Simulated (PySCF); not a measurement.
Gas-phase reaction: Si₂H₆ + 2 C₃H₆ (cyclic) = 2 H₂CSiH₂ + C₄H₁₀ (isobutane)

Energies from PySCF, thermal terms from the rigid-rotor harmonic-oscillator model, ideal gas at 1 bar. † marks an energy on the PBE0/def2-TZVP geometry and frequencies; other levels use their own. All species are closed-shell singlets. B3LYP is the form with VWN-RPA correlation. H₂CSiH₂: computed as isolated molecules; such fragments, hydroxides, amides, oligomers or adducts are transient or little studied in the gas.

ωB97M-V/def2-TZVP† gives ΔH°(298 K) = 85 kJ.

Task: What do M06-2X/def2-TZVP†, B3LYP/def2-TZVP†, PBE0/def2-TZVP give?

Result: M06-2X/def2-TZVP†: 103 kJ; B3LYP/def2-TZVP†: 74 kJ; PBE0/def2-TZVP: 112 kJ. For scale, ΔH°(298 K) is 85 kJ at this level, 117 kJ at ωB97X-V/def2-TZVP†, and runs from 53 to 132 kJ over the 17 levels computed.
